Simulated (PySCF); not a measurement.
Gas-phase reaction: AlCl2OH + AlOCl + AlH3 ⇌ 2 H2O + 3 AlCl

Energies from PySCF, thermal terms from the rigid-rotor harmonic-oscillator model, ideal gas at 1 bar. S°(298 K) at PBE0/def2-TZVP differs from the NASA 1993 table for AlOCl (+8 J/mol/K); whether the harmonic model or the table's entry is off was not settled. † marks an energy on the PBE0/def2-TZVP geometry and frequencies; other levels use their own. MP2 and CCSD(T) freeze the core. 6-31G* has spherical d functions here. All species are closed-shell singlets. B3LYP is the form with VWN-RPA correlation. AlCl2OH, AlH3: computed as isolated molecules; such fragments, hydroxides, amides, oligomers or adducts are transient or little studied in the gas. MP2 isn't extrapolated to the basis-set limit; its ΔH°(298 K) is 245.2 kJ in def2-SVP and 237.1 kJ in def2-TZVPP. CCSD(T) isn't extrapolated to the basis-set limit; its ΔH°(298 K) is 180.8 kJ in def2-SVP and 184.7 kJ in def2-TZVPP. The harmonic model lacks anharmonicity and excited electronic states, which grow with temperature; levels with a mode under 35 cm⁻¹ are left out. Warning, large T1 diagnostic: AlOCl (CCSD(T)/def2-SVP†, CCSD(T)/def2-TZVPP†).

| level | ΔE electronic, kJ | ΔH°(298 K), kJ | ΔS°(298 K), J/K | ΔG°(1400 K), kJ |
|---|---|---|---|---|
| B3LYP/6-31G* | 167 | 190 | 272 | -170 |
| B3LYP/def2-TZVP† | 154 | 178 | 273 | -183 |
| CCSD(T)/def2-SVP† | 157 | 181 | 273 | -180 |
| CCSD(T)/def2-TZVPP† | 161 | 185 | 273 | -176 |
| HF/def2-TZVP† | 126 | 150 | 273 | -211 |
| MP2/def2-SVP† | 221 | 245 | 273 | -116 |
| MP2/def2-TZVPP† | 213 | 237 | 273 | -124 |
| PBE/def2-SVP | 184 | 207 | 271 | -149 |
| r2SCAN/def2-TZVP† | 234 | 258 | 273 | -103 |
| ωB97X-V/def2-TZVP† | 200 | 224 | 273 | -137 |
ΔH° is lowest at HF/def2-TZVP† and highest at r2SCAN/def2-TZVP†. No reference value is set beside these.
